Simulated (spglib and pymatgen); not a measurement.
## AgAu: a form to analyse

```
AgAu
1.0
    2.93517     0.00000     0.00000
   -1.46759     2.54193     0.00000
    0.00000     0.00000     4.69691
Ag Au
1 1
Cartesian
  0.00000   0.00000   2.34845
  1.46759   0.84731   0.00000
```

Q: Give the reciprocal lattice vectors (with 2π) and the volume of the Brillouin zone.

A: rows in 1/Å:
```
2.1407  1.2359  0.0000
0.0000  2.4718  0.0000
0.0000  0.0000  1.3377
```

Zone volume 7.078 Å⁻³.

Q: Reduce the Γ-centred 17×17×9 Monkhorst–Pack mesh by symmetry and time reversal: how many points are left?

A: 165 of 2601.

Coordinates from mp-1183227 of the Materials Project (computed, not measured). Analysis: spglib and pymatgen, 0.01 Å.
